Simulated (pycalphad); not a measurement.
CALPHAD calculation (pycalphad, COST 507 light-alloy database (1999)), 1 atm. The data set is of 1999 and partly superseded.

Molar enthalpy of Al-45.3Sn (at.%) in equilibrium (SER reference):

| T (K) | H (kJ/mol) | phases |
|---|---|---|
| 1600 | 51.54 | liquid |
| 1525 | 49.27 | liquid |
| 1450 | 47.00 | liquid |
| 1375 | 44.73 | liquid |
| 1300 | 42.46 | liquid |
| 1225 | 40.19 | liquid |
| 1150 | 37.92 | liquid |
| 1075 | 35.65 | liquid |
| 1000 | 33.38 | liquid |
| 925 | 31.11 | liquid |
| 900 | 30.36 | liquid |
| 875 | 29.61 | liquid |
| 850 | 28.63 | liquid + fcc |
| 775 | 20.22 | liquid + fcc |
| 700 | 16.18 | liquid + fcc |
| 625 | 13.09 | fcc + liquid |
| 550 | 10.48 | fcc + liquid |
| 500 | 5.58 | fcc + bct (Sn) |
| 475 | 4.84 | fcc + bct (Sn) |
| 400 | 2.71 | fcc + bct (Sn) |

Cooling from 875 K to 500 K, across the freezing range, releases 24.0 kJ/mol, or 351 J/g. The slope is 30 J/(mol K) in the liquid and 30 J/(mol K) just below the solidus, where it includes any heat of precipitation. Liquidus 851 K, solidus 502 K. Changes were sought between steps of 25 K, so a narrower field can be missed.
